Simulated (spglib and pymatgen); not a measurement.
**Co(RhSe$_{2}$)$_{2}$ structure problem**

```cif
data_Co2Rh4Se8
_chemical_formula_sum 'Co2 Rh4 Se8'
_space_group_name_H-M_alt 'C2/m'
_space_group_IT_number 12
_space_group_name_Hall '-C 2y'
_cell_length_a 12.20157
_cell_length_b 3.73045
_cell_length_c 6.42992
_cell_angle_alpha 90.000
_cell_angle_beta 120.522
_cell_angle_gamma 90.000
loop_
_atom_site_label
_atom_site_type_symbol
_atom_site_symmetry_multiplicity
_atom_site_Wyckoff_symbol
_atom_site_fract_x
_atom_site_fract_y
_atom_site_fract_z
_atom_site_occupancy
Co1 Co 2 a 0.00000 0.00000 0.00000 1
Rh1 Rh 4 i 0.26258 0.00000 0.27992 1
Se1 Se 4 i 0.37115 0.00000 0.02669 1
Se2 Se 4 i 0.11679 0.00000 0.44561 1
```

**Question.** List the strongest reflections for neutron radiation (λ = 1.5401 Å).

**Answer.** Simulated powder pattern, neutron, λ = 1.5401 Å (kinematic, ideal powder, no thermal factors, coherent scattering alone; the 30 strongest lines at most, above 1 %, up to 2θ = 90°):

```csv
2θ (°),d (Å),I/Imax (%),hkl
32.29,2.769,14,(002)
32.36,2.763,100,(111)
32.69,2.736,23,(-3 1 1)
32.95,2.715,53,(-4 0 2)
34.08,2.628,11,(400)
43.97,2.057,18,(202)
44.16,2.049,34,(311)
44.67,2.026,43,(-5 1 1)
44.99,2.013,16,(-6 0 2)
48.77,1.865,39,(020)
48.97,1.858,73,(-3 1 3)
59.46,1.553,14,(402)
59.72,1.547,11,(511)
59.73,1.546,14,(-2 0 4)
60.11,1.537,37,(-4 2 2)
60.33,1.532,30,(-7 1 1)
67.74,1.382,18,(222)
68.51,1.368,16,(-6 2 2)
69.11,1.358,12,(-8 0 4)
71.76,1.314,18,(800)
80.37,1.193,18,(422)
80.61,1.190,19,(-2 2 4)
80.62,1.190,23,(131)
81.57,1.179,24,(-7 1 5)
82.20,1.171,9.9,(-10 0 4)
87.67,1.112,12,(024)
87.96,1.109,13,(331)
88.31,1.105,16,(-5 3 1)
89.10,1.098,18,(-8 2 4)
89.43,1.094,10,(-9 1 5)
```

The structure is the DFT-relaxed one (GGA, GGA+U or r2SCAN) of Materials Project entry mp-1078249. Worked out with spglib and pymatgen to 0.01 Å.
